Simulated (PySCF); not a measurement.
Gas-phase reaction: 2 SiH2F2 + 2 SiHCl ⇌ 2 SiH2Cl + SiF4 + SiH2

Energies from PySCF, thermal terms from the rigid-rotor harmonic-oscillator model, ideal gas at 1 bar. † marks an energy on the PBE0/def2-TZVP geometry and frequencies; other levels use their own. MP2 and CCSD(T) freeze the core. Open shells (unrestricted): SiH2Cl (multiplicity 2); the rest are closed-shell singlets. SiHCl, SiH2Cl: computed as isolated molecules; such fragments, hydroxides, amides, oligomers or adducts are transient or little studied in the gas. MP2 isn't extrapolated to the basis-set limit. CCSD(T) isn't extrapolated to the basis-set limit.

MP2/def2-SVP† gives ΔH°(298 K) = 126 kJ.

**Question.** What do PBE/def2-SVP, MP2/def2-TZVPP†, CCSD(T)/def2-SVP† give?

**Answer.** PBE/def2-SVP: 134 kJ; MP2/def2-TZVPP†: 135 kJ; CCSD(T)/def2-SVP†: 139 kJ. For scale, ΔH°(298 K) is 126 kJ at this level, 161 kJ at ωB97M-V/def2-TZVP†, and runs from 66 to 297 kJ over the 20 levels computed.
